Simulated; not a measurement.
How a calculation on a sheet of InSb (2 atoms in the cell) responds to its settings

```yaml
crystal:
  lattice:
    - [4.59999, 0.00000, 0.00000]
    - [-2.29999, 3.98371, 0.00000]
    - [0.00000, 0.00000, 14.00000]
  atoms:
    - { symbol: In, position: [0.66667, 0.33333, 0.50000] }
    - { symbol: Sb, position: [0.33333, 0.66667, 0.50000] }
```

Base run A: PBE, self-consistent single point.

Its settings: kpoints.mp_grid.grid = 4 4 1; hamiltonian.xc = pbe; hamiltonian.pseudopotentials = {kind: paw} (the program's default PAW files); scf.occupations.method = fermi_dirac; scf.occupations.width = 0.1 eV.

The starting cell was generated: these elements placed on a structure prototype, without a prior relaxation; it need not be a known phase or ordering of this composition.

ΔF is the free energy per atom less that of run A. 

Run A gave: iterations 6.

Runs:
- B: scf.mixing.algorithm, scf.mixing.beta = broyden, 0.02
- C: scf.mixing.algorithm, scf.mixing.beta = broyden, 0.05
- D: scf.mixing.algorithm, scf.mixing.beta = broyden, 0.1
- E: scf.mixing.algorithm, scf.mixing.beta = broyden, 0.2
- F: scf.mixing.algorithm, scf.mixing.beta = broyden, 0.3
- G: scf.mixing.algorithm, scf.mixing.beta = broyden, 0.5
- H: scf.mixing.algorithm, scf.mixing.beta = broyden, 0.7
- I: scf.mixing.algorithm, scf.mixing.beta = broyden, 0.9
- J: scf.mixing.algorithm, scf.mixing.beta = broyden, 1

### Question
Which runs reach the base run's state, and which is quickest in iterations?

### Answer
Runs B, C, D, E, F, G, H, I, J ended on the same solution as A (within 1 meV/atom). The fewest iterations to that state were 6 (A, I, J); the most were 17.

| run | ΔF (meV/atom) | iterations |
|---|---|---|
| A | 0.00 | 6 |
| B | 0.00 | 17 |
| C | 0.00 | 12 |
| D | 0.00 | 11 |
| E | 0.00 | 10 |
| F | 0.00 | 8 |
| G | 0.00 | 8 |
| H | 0.00 | 7 |
| I | 0.00 | 6 |
| J | 0.00 | 6 |

Keys are those of the program.
